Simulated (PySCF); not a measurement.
Gas-phase reaction: 2 borazine = 3 BH + 3 N2 + 3 BH3

Computed with PySCF and rigid-rotor harmonic-oscillator thermochemistry at 1 bar. † marks an energy on the PBE0/def2-TZVP geometry and frequencies; other levels use their own. MP2 and CCSD(T) freeze the core. 6-31G* has spherical d functions here. All species are closed-shell singlets. B3LYP is the form with VWN-RPA correlation. MP2 isn't extrapolated to the basis-set limit; its ΔH°(298 K) is 2709.7 kJ in def2-SVP and 2684.0 kJ in def2-TZVPP. CCSD(T) isn't extrapolated to the basis-set limit. The harmonic model lacks anharmonicity and excited electronic states, which grow with temperature; levels with a mode under 35 cm⁻¹ are left out.

ΔH° and ΔS° at 298 K: B3LYP/6-31G* 2664 kJ, 1081 J/K; CCSD(T)/def2-SVP† 2567 kJ, 1080 J/K; MP2/def2-SVP† 2710 kJ, 1080 J/K; PBE/def2-SVP 2923 kJ, 1082 J/K.

Q: With the heat capacities included, give log10 K (1 bar) at 500, 600, 800, 1800, 2500 K from B3LYP/6-31G*, CCSD(T)/def2-SVP†, MP2/def2-SVP†, PBE/def2-SVP.

A: 
| T (K) | B3LYP/6-31G* | CCSD(T)/def2-SVP† | MP2/def2-SVP† | PBE/def2-SVP |
|---|---|---|---|---|
| 500 | -221.4 | -211.4 | -226.3 | -248.5 |
| 600 | -174.9 | -166.5 | -178.9 | -197.4 |
| 800 | -116.7 | -110.5 | -119.8 | -133.7 |
| 1800 | -20.7 | -17.9 | -22.0 | -28.3 |
| 2500 | 0.3 | 2.3 | -0.7 | -5.2 |
